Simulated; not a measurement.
We look at the energy change on adding Cu to slab B from Cu (fcc). Reaction: cell B + Cu (fcc) → cell A. A negative value means that the right-hand side lies lower.

Cell A: a slab of composition Ta32CuS64, 97 atoms, hexagonal cell of 13.26 Å (152.3 Å²), symmetry P-3m1 within 0.02 Å, 9.3 Å thick under 16 Å of vacuum, in-plane vectors held at the given values, so it may be strained; planes from bottom to top: S16 | Ta16 | S16 | Cu | S16 | Ta16 | S16; a model cell; partly filled levels (a metallic host or states in the gap) with PBE; against B it holds Cu more, on a cell with 16 atoms a plane; spin state with PBE: no moments, k-point mesh 2×2×1.
```yaml
crystal:
  lattice:
    - [13.26000, 0.00000, 0.00000]
    - [-6.63000, 11.48350, 0.00000]
    - [0.00000, 0.00000, 25.21000]
  atoms:
    - { symbol: Ta, position: [0.16742, 0.08209, 0.38023] }
    - { symbol: S, position: [0.08291, 0.16528, 0.31816] }
    - { symbol: S, position: [0.08391, 0.16633, 0.44189] }
    - { symbol: Ta, position: [0.08209, 0.16742, 0.61977] }
    - { symbol: S, position: [0.16633, 0.08391, 0.55811] }
    - { symbol: S, position: [0.16528, 0.08291, 0.68184] }
    - { symbol: Ta, position: [0.16336, 0.33168, 0.37987] }
    - { symbol: S, position: [0.08291, 0.41763, 0.31816] }
    - { symbol: S, position: [0.08391, 0.41757, 0.44189] }
    - { symbol: Ta, position: [0.08209, 0.41467, 0.61977] }
    - { symbol: S, position: [0.16898, 0.33449, 0.55810] }
    - { symbol: S, position: [0.16381, 0.33190, 0.68369] }
    - { symbol: Ta, position: [0.16742, 0.58533, 0.38023] }
    - { symbol: S, position: [0.08363, 0.66725, 0.31787] }
    - { symbol: S, position: [0.08318, 0.66635, 0.44263] }
    - { symbol: Ta, position: [0.08409, 0.66818, 0.61945] }
    - { symbol: S, position: [0.16633, 0.58243, 0.55811] }
    - { symbol: S, position: [0.16528, 0.58237, 0.68184] }
    - { symbol: Ta, position: [0.16667, 0.83333, 0.38071] }
    - { symbol: S, position: [0.08363, 0.91637, 0.31787] }
    - { symbol: S, position: [0.08318, 0.91682, 0.44263] }
    - { symbol: Ta, position: [0.08409, 0.91591, 0.61945] }
    - { symbol: S, position: [0.16667, 0.83333, 0.55721] }
    - { symbol: S, position: [0.16667, 0.83333, 0.68220] }
    - { symbol: Ta, position: [0.41467, 0.08209, 0.38023] }
    - { symbol: S, position: [0.33190, 0.16381, 0.31631] }
    - { symbol: S, position: [0.33449, 0.16898, 0.44190] }
    - { symbol: Ta, position: [0.33168, 0.16336, 0.62013] }
    - { symbol: S, position: [0.41757, 0.08391, 0.55811] }
    - { symbol: S, position: [0.41763, 0.08291, 0.68184] }
    - { symbol: Ta, position: [0.41459, 0.32917, 0.37712] }
    - { symbol: S, position: [0.33150, 0.41575, 0.31699] }
    - { symbol: S, position: [0.33565, 0.41783, 0.43948] }
    - { symbol: Ta, position: [0.32917, 0.41459, 0.62288] }
    - { symbol: S, position: [0.41783, 0.33565, 0.56052] }
    - { symbol: S, position: [0.41575, 0.33150, 0.68301] }
    - { symbol: Ta, position: [0.41459, 0.58541, 0.37712] }
    - { symbol: S, position: [0.33190, 0.66810, 0.31631] }
    - { symbol: S, position: [0.33449, 0.66551, 0.44190] }
    - { symbol: Ta, position: [0.33168, 0.66832, 0.62013] }
    - { symbol: S, position: [0.41783, 0.58217, 0.56052] }
    - { symbol: S, position: [0.41575, 0.58425, 0.68301] }
    - { symbol: Ta, position: [0.41467, 0.83258, 0.38023] }
    - { symbol: S, position: [0.33275, 0.91637, 0.31787] }
    - { symbol: S, position: [0.33365, 0.91682, 0.44263] }
    - { symbol: Ta, position: [0.33182, 0.91591, 0.61945] }
    - { symbol: S, position: [0.41757, 0.83367, 0.55811] }
    - { symbol: S, position: [0.41763, 0.83472, 0.68184] }
    - { symbol: Ta, position: [0.66818, 0.08409, 0.38055] }
    - { symbol: S, position: [0.58237, 0.16528, 0.31816] }
    - { symbol: S, position: [0.58243, 0.16633, 0.44189] }
    - { symbol: Ta, position: [0.58533, 0.16742, 0.61977] }
    - { symbol: S, position: [0.66635, 0.08318, 0.55737] }
    - { symbol: S, position: [0.66725, 0.08363, 0.68213] }
    - { symbol: Ta, position: [0.66832, 0.33168, 0.37987] }
    - { symbol: S, position: [0.58425, 0.41575, 0.31699] }
    - { symbol: S, position: [0.58217, 0.41783, 0.43948] }
    - { symbol: Ta, position: [0.58541, 0.41459, 0.62288] }
    - { symbol: S, position: [0.66551, 0.33449, 0.55810] }
    - { symbol: S, position: [0.66810, 0.33190, 0.68369] }
    - { symbol: Ta, position: [0.67083, 0.58541, 0.37712] }
    - { symbol: S, position: [0.58425, 0.66850, 0.31699] }
    - { symbol: S, position: [0.58217, 0.66435, 0.43948] }
    - { symbol: Ta, position: [0.58541, 0.67083, 0.62288] }
    - { symbol: S, position: [0.66435, 0.58217, 0.56052] }
    - { symbol: S, position: [0.66850, 0.58425, 0.68301] }
    - { symbol: Ta, position: [0.66832, 0.83664, 0.37987] }
    - { symbol: S, position: [0.58237, 0.91709, 0.31816] }
    - { symbol: S, position: [0.58243, 0.91609, 0.44189] }
    - { symbol: Ta, position: [0.58533, 0.91791, 0.61977] }
    - { symbol: S, position: [0.66551, 0.83102, 0.55810] }
    - { symbol: S, position: [0.66810, 0.83619, 0.68369] }
    - { symbol: Ta, position: [0.91591, 0.08409, 0.38055] }
    - { symbol: S, position: [0.83333, 0.16667, 0.31780] }
    - { symbol: S, position: [0.83333, 0.16667, 0.44279] }
    - { symbol: Ta, position: [0.83333, 0.16667, 0.61929] }
    - { symbol: S, position: [0.91682, 0.08318, 0.55737] }
    - { symbol: S, position: [0.91637, 0.08363, 0.68213] }
    - { symbol: Ta, position: [0.91591, 0.33182, 0.38055] }
    - { symbol: S, position: [0.83472, 0.41763, 0.31816] }
    - { symbol: S, position: [0.83367, 0.41757, 0.44189] }
    - { symbol: Ta, position: [0.83258, 0.41467, 0.61977] }
    - { symbol: S, position: [0.91682, 0.33365, 0.55737] }
    - { symbol: S, position: [0.91637, 0.33275, 0.68213] }
    - { symbol: Ta, position: [0.91791, 0.58533, 0.38023] }
    - { symbol: S, position: [0.83619, 0.66810, 0.31631] }
    - { symbol: S, position: [0.83102, 0.66551, 0.44190] }
    - { symbol: Ta, position: [0.83664, 0.66832, 0.62013] }
    - { symbol: S, position: [0.91609, 0.58243, 0.55811] }
    - { symbol: S, position: [0.91709, 0.58237, 0.68184] }
    - { symbol: Ta, position: [0.91791, 0.83258, 0.38023] }
    - { symbol: S, position: [0.83472, 0.91709, 0.31816] }
    - { symbol: S, position: [0.83367, 0.91609, 0.44189] }
    - { symbol: Ta, position: [0.83258, 0.91791, 0.61977] }
    - { symbol: S, position: [0.91609, 0.83367, 0.55811] }
    - { symbol: S, position: [0.91709, 0.83472, 0.68184] }
    - { symbol: Cu, position: [0.50000, 0.50000, 0.50000] }
```

Cell B: a slab of composition Ta32S64, 96 atoms, hexagonal cell of 13.26 Å (152.3 Å²), symmetry P-3m1 within 0.02 Å, 9.1 Å thick under 16 Å of vacuum, in-plane vectors held at the given values, so it may be strained; planes from bottom to top: (S16 | Ta16 | S16) × 2; a model cell; spin state with PBE: run without spin, k-point mesh 2×2×1.
```
CELL_PARAMETERS angstrom
     13.26000     0.00000     0.00000
     -6.63000    11.48350     0.00000
      0.00000     0.00000    25.21000
ATOMIC_POSITIONS crystal
  Ta 0.16667 0.08333 0.38116
  S  0.08333 0.16667 0.31885
  S  0.08333 0.16667 0.44297
  Ta 0.08333 0.16667 0.61884
  S  0.16667 0.08333 0.55703
  S  0.16667 0.08333 0.68115
  Ta 0.16667 0.33333 0.38116
  S  0.08333 0.41667 0.31885
  S  0.08333 0.41667 0.44297
  Ta 0.08333 0.41667 0.61884
  S  0.16667 0.33333 0.55703
  S  0.16667 0.33333 0.68115
  Ta 0.16667 0.58333 0.38116
  S  0.08333 0.66667 0.31885
  S  0.08333 0.66667 0.44297
  Ta 0.08333 0.66667 0.61884
  S  0.16667 0.58333 0.55703
  S  0.16667 0.58333 0.68115
  Ta 0.16667 0.83333 0.38116
  S  0.08333 0.91667 0.31885
  S  0.08333 0.91667 0.44297
  Ta 0.08333 0.91667 0.61884
  S  0.16667 0.83333 0.55703
  S  0.16667 0.83333 0.68115
  Ta 0.41667 0.08333 0.38116
  S  0.33333 0.16667 0.31885
  S  0.33333 0.16667 0.44297
  Ta 0.33333 0.16667 0.61884
  S  0.41667 0.08333 0.55703
  S  0.41667 0.08333 0.68115
  Ta 0.41667 0.33333 0.38116
  S  0.33333 0.41667 0.31885
  S  0.33333 0.41667 0.44297
  Ta 0.33333 0.41667 0.61884
  S  0.41667 0.33333 0.55703
  S  0.41667 0.33333 0.68115
  Ta 0.41667 0.58333 0.38116
  S  0.33333 0.66667 0.31885
  S  0.33333 0.66667 0.44297
  Ta 0.33333 0.66667 0.61884
  S  0.41667 0.58333 0.55703
  S  0.41667 0.58333 0.68115
  Ta 0.41667 0.83333 0.38116
  S  0.33333 0.91667 0.31885
  S  0.33333 0.91667 0.44297
  Ta 0.33333 0.91667 0.61884
  S  0.41667 0.83333 0.55703
  S  0.41667 0.83333 0.68115
  Ta 0.66667 0.08333 0.38116
  S  0.58333 0.16667 0.31885
  S  0.58333 0.16667 0.44297
  Ta 0.58333 0.16667 0.61884
  S  0.66667 0.08333 0.55703
  S  0.66667 0.08333 0.68115
  Ta 0.66667 0.33333 0.38116
  S  0.58333 0.41667 0.31885
  S  0.58333 0.41667 0.44297
  Ta 0.58333 0.41667 0.61884
  S  0.66667 0.33333 0.55703
  S  0.66667 0.33333 0.68115
  Ta 0.66667 0.58333 0.38116
  S  0.58333 0.66667 0.31885
  S  0.58333 0.66667 0.44297
  Ta 0.58333 0.66667 0.61884
  S  0.66667 0.58333 0.55703
  S  0.66667 0.58333 0.68115
  Ta 0.66667 0.83333 0.38116
  S  0.58333 0.91667 0.31885
  S  0.58333 0.91667 0.44297
  Ta 0.58333 0.91667 0.61884
  S  0.66667 0.83333 0.55703
  S  0.66667 0.83333 0.68115
  Ta 0.91667 0.08333 0.38116
  S  0.83333 0.16667 0.31885
  S  0.83333 0.16667 0.44297
  Ta 0.83333 0.16667 0.61884
  S  0.91667 0.08333 0.55703
  S  0.91667 0.08333 0.68115
  Ta 0.91667 0.33333 0.38116
  S  0.83333 0.41667 0.31885
  S  0.83333 0.41667 0.44297
  Ta 0.83333 0.41667 0.61884
  S  0.91667 0.33333 0.55703
  S  0.91667 0.33333 0.68115
  Ta 0.91667 0.58333 0.38116
  S  0.83333 0.66667 0.31885
  S  0.83333 0.66667 0.44297
  Ta 0.83333 0.66667 0.61884
  S  0.91667 0.58333 0.55703
  S  0.91667 0.58333 0.68115
  Ta 0.91667 0.83333 0.38116
  S  0.83333 0.91667 0.31885
  S  0.83333 0.91667 0.44297
  Ta 0.83333 0.91667 0.61884
  S  0.91667 0.83333 0.55703
  S  0.91667 0.83333 0.68115
```

Reference: Cu (fcc, Fm-3m), 1 atom in the cell; spin state with PBE: run without spin, k-point mesh 28×28×28 on the run's own vectors. Conventional cell: a = b = c = 3.563 Å, α = β = γ = 90.00°.

All numbers come from an electronic-structure code, plane waves with PAW, the program's default PAW set, cutoff 420 eV. The structures are at rest with PBE+D3(BJ), within the held lattices; other levels are single points on them. Neutral cells; Fermi-Dirac smearing of at most 0.10 eV in the solids, energies taken to zero width. The lattices are those relaxed with PBE+D3(BJ) or held as stated, so at other levels the solids can be strained, which adds to the spread. Larger cells are relaxed from a start prepared with the learned potential CHGNet till forces fall under 0.03 eV/Å, which some starts already meet. A dispersion term (D3(BJ), or D4 for r2SCAN) was computed beside these levels and is taken off wherever the name lacks it. Space groups of crystals are read within 0.01 Å. No zero-point or thermal terms. The structures are the rest points that the relaxations reached, not proven lowest. Spin-orbit coupling is left out. The d electrons get no Hubbard U. Values are for these cell sizes. Cell A has symmetry P-3m1 within 0.02 Å and got no random move, so less symmetric positions, which may lie lower, weren't tried. Cell B has symmetry P-3m1 within 0.02 Å and got no random move, so less symmetric positions, which may lie lower, weren't tried.

Q: Estimate the value that PBE+D3(BJ) returns for this input.

A: 0.13 eV, for cell B + Cu (fcc) → cell A.

Q: List the value at the remaining levels and say how far they part.

A: 
```tsv
Level	value (eV)	less PBE+D3(BJ)
PBE	0.03	-0.10
```

The levels shown span 0.10 eV, from PBE (0.03) to PBE+D3(BJ) (0.13).
